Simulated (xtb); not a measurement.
Job for xtb: GFN2-xTB on NaH, a point of a bond scan (R = 3.293 Å).

```
$ xtb mol.xyz --gfn 2 --sp --chrg 0 --uhf 0
2

Na    -0.00000000    -0.00000000    -0.15682912
H      0.00000000     0.00000000     3.13658236
```

Q: What total energy does the run end on?

A: -0.6663 hartree.
